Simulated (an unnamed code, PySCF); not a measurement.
Gas-phase reaction in SMILES: CCC=O + 4 [H][H] (H2) → 3 C (CH4) + O (H2O)
Each molecule is optimised on its own at B3LYP-D3(BJ)/def2-TZVP (unnamed code), one conformer each, not searched for the lowest.

Quantity: energy of full hydrogenation (enthalpy at 298 K, with B3LYP-D3(BJ) rigid-rotor harmonic-oscillator terms from PySCF), in kcal/mol. Correlated levels leave the core frozen unless marked. No spin-orbit coupling. No relativistic terms. CBS marks a two-point X^-3 extrapolation of the correlation energy; Hartree-Fock from the larger set. The bracket is a focal-point correction in the basis named.

```
level                                                                 program  energy of full hydrogenation (kcal/mol)  minus last row
-------------------------------------------------------------  --------------  ---------------------------------------  --------------
HF/6-31G                                                              unnamed                                    -81.3           -14.6
HF/aug-cc-pVTZ                                                        unnamed                                    -73.0            -6.3
BHLYP/def2-TZVPD                                                      unnamed                                    -71.6            -4.9
HSE06-D3(BJ)/def2-TZVPD                                       unnamed + dftd3                                    -68.5            -1.8
B2GP-PLYP-D3(BJ)/def2-TZVPD                                   unnamed + dftd3                                    -64.5             2.2
RI-MP2/CBS(cc-pVTZ,cc-pVQZ)+[CCSD(T)-MP2]/cc-pVTZ                     unnamed                                    -66.6             0.1
RI-MP2/CBS(aug-cc-pVTZ,aug-cc-pVQZ)+[CCSD(T)-MP2]/aug-cc-pVTZ         unnamed                                    -66.7             0.0
```
